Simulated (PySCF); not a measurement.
Gas-phase reaction: Ga2F6 + 2 H → 2 GaH + 3 F2

Method: PySCF energies plus ideal-gas RRHO corrections (1 bar). † marks an energy on the PBE0/def2-TZVP geometry and frequencies. MP2 freezes the core. Open shells (unrestricted): H (multiplicity 2); the rest are closed-shell singlets. Ga: all electrons, no relativistic terms. Ga2F6, GaH: computed as isolated molecules; such fragments, hydroxides, amides, oligomers or adducts are transient or little studied in the gas. MP2 isn't extrapolated to the basis-set limit.

```tsv
level	ΔH°(298 K), kJ
BLYP/def2-TZVP†	___
M06-2X/def2-TZVP†	2064
MP2/def2-SVP†	2166
PBE0/def2-QZVP†	1930
ωB97M-V/def2-TZVP†	___
```

Task: Fill in the missing entries.

Result: 
- BLYP/def2-TZVP†, ΔH°(298 K), kJ: 1729
- ωB97M-V/def2-TZVP†, ΔH°(298 K), kJ: 1918
